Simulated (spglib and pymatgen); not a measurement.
# Gd3MgAlS7: a form to analyse

```yaml
crystal:
  lattice:
    - [9.77476, 0.00000, 0.00000]
    - [-4.88738, 8.46519, 0.00000]
    - [0.00000, 0.00000, 6.18327]
  atoms:
    - { symbol: Gd, position: [0.84519, 0.22534, 0.76715] }
    - { symbol: Gd, position: [0.61985, 0.84519, 0.26715] }
    - { symbol: Gd, position: [0.77466, 0.61985, 0.76715] }
    - { symbol: Gd, position: [0.15481, 0.77466, 0.26715] }
    - { symbol: Gd, position: [0.38015, 0.15481, 0.76715] }
    - { symbol: Gd, position: [0.22534, 0.38015, 0.26715] }
    - { symbol: Mg, position: [0.00000, 0.00000, 0.94956] }
    - { symbol: Mg, position: [0.00000, 0.00000, 0.44956] }
    - { symbol: Al, position: [0.66667, 0.33333, 0.34608] }
    - { symbol: Al, position: [0.33333, 0.66667, 0.84608] }
    - { symbol: S, position: [0.89482, 0.13810, 0.18753] }
    - { symbol: S, position: [0.75672, 0.89482, 0.68753] }
    - { symbol: S, position: [0.86190, 0.75672, 0.18753] }
    - { symbol: S, position: [0.10518, 0.86190, 0.68753] }
    - { symbol: S, position: [0.24328, 0.10518, 0.18753] }
    - { symbol: S, position: [0.13810, 0.24328, 0.68753] }
    - { symbol: S, position: [0.56985, 0.09266, 0.49802] }
    - { symbol: S, position: [0.47719, 0.56985, 0.99802] }
    - { symbol: S, position: [0.90734, 0.47719, 0.49802] }
    - { symbol: S, position: [0.43015, 0.90734, 0.99802] }
    - { symbol: S, position: [0.52281, 0.43015, 0.49802] }
    - { symbol: S, position: [0.09266, 0.52281, 0.99802] }
    - { symbol: S, position: [0.66667, 0.33333, 0.98229] }
    - { symbol: S, position: [0.33333, 0.66667, 0.48229] }
```

Problem. Compute the reciprocal basis b1, b2, b3 (a_i·b_j = 2π δ_ij).

Solution. rows in 1/Å:
```
0.6428  0.3711  0.0000
0.0000  0.7422  0.0000
0.0000  0.0000  1.0162
```

Zone volume 0.4848 Å⁻³.

Problem. How many irreducible k-points remain of a Γ-centred 4×4×6 mesh, with time reversal?

Solution. 16 of 96.

Problem. Give a standard band path and its points in this reciprocal basis.

Solution. One answer among several that fit: the path of Hinuma et al. (seekpath, lattice type hP2): Γ–M, M–K, K–Γ, Γ–A, A–L, L–H, H–A, L–M, H–K.

```csv
point,k1,k2,k3
Γ,0.0000,0.0000,0.0000
M,0.5000,0.0000,0.0000
K,0.3333,0.3333,0.0000
A,0.0000,0.0000,0.5000
L,0.5000,0.0000,0.5000
H,0.3333,0.3333,0.5000
```

Coordinates from mp-1190789 of the Materials Project (computed, not measured). (spglib and pymatgen; tolerance 0.01 Å.)
